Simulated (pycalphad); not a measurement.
CALPHAD calculation (pycalphad, COST 507 light-alloy database (1999)), 1 atm. These are 1990s assessments: newer ones move some temperatures and phases. Phase fractions are per mole of atoms.

Q: Give the equilibrium state of Al-3.284Zn-4.254Sn (wt.%) at 625 K.

A: FCC_A1, fraction 0.989, with 3.3 Zn, 0.12 Sn wt.%; LIQUID, fraction 0.011, with 2.6 Zn, 95.6 Sn wt.%.

Q: Give the equilibrium state of Al-3.284Zn-4.254Sn (wt.%) at 450 K.

A: FCC_A1, fraction 0.990, with 3.4 Zn, <0.01 Sn wt.%; BCT_A5, fraction 0.010, with 0.11 Zn, 99.77 Sn wt.%.

FCC_A1 is fcc; BCT_A5 is bct (Sn).
